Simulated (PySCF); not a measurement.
Stepwise substitution at one centre (Sn Br-C2H5). Isolated molecules, 0 K electronic values unless said otherwise. One relaxed conformer stands for each flexible species; it need not be the lowest. Strings in code marks are SMILES.

Computed with B3LYP-D3(BJ)/def2-TZVP // B3LYP-D3(BJ)/def2-SVP in PySCF. B3LYP has the VWN-RPA correlation part, as in Gaussian. Delta-SCF ions had no search for a lower state. Excitations are Tamm–Dancoff values on a coarser integration grid. The basis has no diffuse functions, so Rydberg states are missing or too high.

| species | vertical ionisation energy (Delta-SCF) (eV) | S1–T1 gap (TDA) (eV) | S1 oscillator strength |
|---|---|---|---|
| 0 of 4 Br replaced by C2H5 (`[Br][Sn]([Br])([Br])[Br]`) | 10.48 | – | 0.000 |
| 1 of 4 Br replaced by C2H5 | 9.85 | 0.45 | (withheld) |
| 2 of 4 Br replaced by C2H5 | 9.18 | 0.74 | 0.088 |
| 4 of 4 Br replaced by C2H5 (`C[CH2][Sn]([CH2]C)([CH2]C)[CH2]C`) | 8.47 | (withheld) | 0.051 |

**Question.** Complete the blanks.

**Answer.** 
- 1 of 4 Br replaced by C2H5, S1 oscillator strength: 0.000
- 4 of 4 Br replaced by C2H5 (`C[CH2][Sn]([CH2]C)([CH2]C)[CH2]C`), S1–T1 gap (TDA) (eV): 0.48
